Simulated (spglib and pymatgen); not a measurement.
# La(Fe2B)6 structure problem

```yaml
crystal:
  lattice:
    - [4.79669, 2.76937, 2.49870]
    - [-4.79669, 2.76937, 2.49870]
    - [0.00000, -5.53875, 2.49870]
  atoms:
    - { symbol: La, position: [0.00000, 0.00000, 0.00000] }
    - { symbol: Fe, position: [0.86690, 0.13310, 0.50000] }
    - { symbol: Fe, position: [0.13310, 0.86690, 0.50000] }
    - { symbol: Fe, position: [0.50000, 0.86690, 0.13310] }
    - { symbol: Fe, position: [0.50000, 0.13310, 0.86690] }
    - { symbol: Fe, position: [0.13310, 0.50000, 0.86690] }
    - { symbol: Fe, position: [0.86690, 0.50000, 0.13310] }
    - { symbol: Fe, position: [0.81110, 0.54078, 0.54078] }
    - { symbol: Fe, position: [0.18890, 0.45921, 0.45921] }
    - { symbol: Fe, position: [0.54078, 0.81110, 0.54078] }
    - { symbol: Fe, position: [0.45921, 0.18890, 0.45921] }
    - { symbol: Fe, position: [0.54078, 0.54078, 0.81110] }
    - { symbol: Fe, position: [0.45921, 0.45921, 0.18890] }
    - { symbol: B, position: [0.32126, 0.77178, 0.77178] }
    - { symbol: B, position: [0.67874, 0.22821, 0.22822] }
    - { symbol: B, position: [0.77178, 0.32126, 0.77178] }
    - { symbol: B, position: [0.22821, 0.67874, 0.22821] }
    - { symbol: B, position: [0.77178, 0.77178, 0.32126] }
    - { symbol: B, position: [0.22821, 0.22821, 0.67874] }
```

Question: Find the space group, the conventional cell and the occupied Wyckoff positions.

Answer: Trigonal, point group -3m, Pearson symbol hR19; the primitive cell holds 19 atoms. Sites, in one of the equivalent choices of origin:

Space group R-3m, hexagonal axes (No. 166); a = 9.5934 Å, b = 9.5934 Å, c = 7.4961 Å, α = 90.00°, β = 90.00°, γ = 120.00°

```tsv
atom	site	symmetry	x	y	z
La	3a	-3m	0.0000	0.0000	0.0000
Fe	18g	.2	0.3669	0.3669	0.5000
Fe	18h	.m	0.0901	0.1802	0.3691
B	18h	.m	0.1832	0.3663	0.0451
```

Structure: Materials Project mp-1188975, relaxed with DFT. Worked out with spglib and pymatgen to 0.01 Å.
